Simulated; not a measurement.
Checking a run of the unnamed code on a (001) slab of Ni (cut from a parent of space group no. 225; 4 atoms in the cell). The aim is a self-consistent single point with DFT, PBE, plane waves, default PAW files.

Cell that was meant: a = 2.4819 Å, b = 3.5099 Å, c = 21.2127 Å, α = 90.00°, β = 90.00°, γ = 135.00°.

Part of the input:

Input for the unnamed code:
```yaml
  ecutwfc: 420.0
kpoints:
  mp_grid:
    grid: [1, 1, 1]
hamiltonian:
  xc: pbe
  pseudopotentials:
```

The program printed (abridged):

```
   [... lines left out ...]
Symmetry: 16 space group operations
Space group: P4/nmm (ITA 129), of the structure as read, at distance tolerance 5.1e-5 Å
Magnetic group: BNS 129.411 (UNI 1071), of the structure as read, at distance tolerance 5.1e-5 Å
k-points: 1
Initial density: superposition of atomic densities (neutral atoms: chi_scale 0, normalization atom)
Starting moments: Σ|m| = 8 μB on 4 of 4 sites
Initial wavefunctions: pseudopotential atomic-orbital guess
Eigensolver: davidson
Functional: x = pbe(κ = 0.804, μ = 0.2195149727645171), c = pbe(β = 0.06672455060314922)
SCF iter   1: F=—  HF=-23369.307392 eV  |F-HF|=—  |Δ(HF+E_count)|=         —  Δρ=4.46e-2 (↑2.30e-2 ↓4.46e-2)  dr2=3.30e0  dr2_m=1.02e0  M=6.779 μB ∫|m|=6.888 μB  β_m=0.30  ethr=3.10e-3  ⟨swp⟩=7.5  Hψ=397  notcnv=0  defer=1
Mixer restart at iter 1: flushing history
all-band conjugate gradients solve this SCF's bands
preconditioner: auto → none
   [... lines left out ...]
SCF iter  18: F=-23372.514242 eV  HF=-23372.514242 eV  |F-HF|=7.45e-9  |Δ(HF+E_count)|=   1.73e-8  Δρ=3.10e-6 (↑9.42e-7 ↓3.10e-6)  dr2=1.22e-8  dr2_m=2.15e-9  M=6.000 μB ∫|m|=6.269 μB  β_m=0.78  ethr=1.28e-10  ⟨swp⟩=11.5  Hψ=518  notcnv=0
SCF iter  19: F=-23372.514242 eV  HF=-23372.514242 eV  |F-HF|=9.75e-9  |Δ(HF+E_count)|=   1.80e-9  Δρ=2.67e-6 (↑1.65e-7 ↓2.67e-6)  dr2=1.34e-8  dr2_m=2.24e-9  M=6.000 μB ∫|m|=6.269 μB  ethr=1.70e-11  ⟨swp⟩=5.5  Hψ=365  notcnv=0
SCF 1 converged in 19 iterations: F = -23372.514242 eV  dr2 = 1.34e-8
Crystal: 4 atoms, lattice volume = 130.664 Å³
Symmetry: 8 space group operations
Initial density: read from a saved state, or passed on in memory by an earlier SCF of this step, an earlier step, the calling program or the single point that …
Starting moments: Σ|m| = 8 μB on 4 of 4 sites; this step starts from the density that it was given
iter 1 solved again at ethr=3.91e-11 eV; its pass at ethr=1.39e-6 eV (dr2=2.82e-8 eV) is discarded
SCF iter   1: F=—  HF=-23372.514242 eV  |F-HF|=—  |Δ(HF+E_count)|=         —  Δρ=2.67e-6 (↑1.65e-7 ↓2.67e-6)  dr2=1.34e-8  dr2_m=2.23e-9  M=6.000 μB ∫|m|=6.269 μB  ethr=3.91e-11  ⟨swp⟩=1.5  Hψ=1172  notcnv=0
   [... lines left out ...]
preconditioner: auto → none
preconditioner: auto → LDOS
spin=Collinear: LDOS preconditioning applied to the charge; magnetization (m = ρ↑ − ρ↓) channel mixes plain (no charge-response kernel on spin).
Crystal: 4 atoms, lattice volume = 130.664 Å³
preconditioner: auto → LDOS
spin=Collinear: LDOS preconditioning applied to the charge; magnetization (m = ρ↑ − ρ↓) channel mixes plain (no charge-response kernel on spin).
Absolute magnetization: 6.2663 μB (∫|ρ↑−ρ↓|, with the PAW one-centre terms)
Free energy (F): -23372.527345 eV
Fermi energy:    2.282449 eV
   [... lines left out ...]
  atom   4  Ni    -0.00000000     0.00000000     1.04760240
--- Stress (GPa, compression-positive) ---
      -14.161772       0.222228       0.000000
        0.222228     -14.161772       0.000000
        0.000000       0.000000      17.069232
  P = ⅓ Tr σ = -3.7514 GPa (-37.514 kbar)
  The stress holds the Pulay correction. Without it, at fixed plane waves, as pw.x and ABINIT print it: P = -3.8006 GPa
```

Problem. Is anything amiss in this input, and did it matter?

Solution. The run is not sound. The fault is a single k-point for a small metallic cell. One k-point cannot sample the Fermi surface of a small cell. To fix it, use a converged k-point mesh. The run converged, with 29 iterations in all over 3 SCF loops without an error; against the sound input the free energy falls by 3.84 eV/atom, the largest force goes from 0.410 to 2.317 eV/Å and the size of the net moment goes from 0.64 to 1.50 μB/atom.

An input that runs soundly differs in these lines (not the only fix; some lines may just follow from the change or write a value another way):
```diff
-    grid: [1, 1, 1]
+    grid: [9, 9, 1]
```

With that input, the run converged in 15 iterations: free energy E − TS (on the zero of these files) -23357.1609 eV; Fermi level (on the code's own zero) 2.87 eV; pressure averaged over the cell with its vacuum -1.43 GPa; largest force (vector length) 0.410 eV/Å; size of the cell's spin moment 2.55 μB (DFT, PBE, plane waves, default PAW files).

On the sound input: the starting cell comes from a database of computed structures (which also holds hypothetical and non-ambient phases and stackings), without a prior relaxation at this level. The slab is cut from that crystal, and its faces are unrelaxed. Its lattice was rescaled in the plane by a random factor within 2.5 % of one. The magnetic order is the one reached from the typed start; others were not searched systematically.

These are the values that this program gave, and no reference: magnetic slabs can end in a higher state.
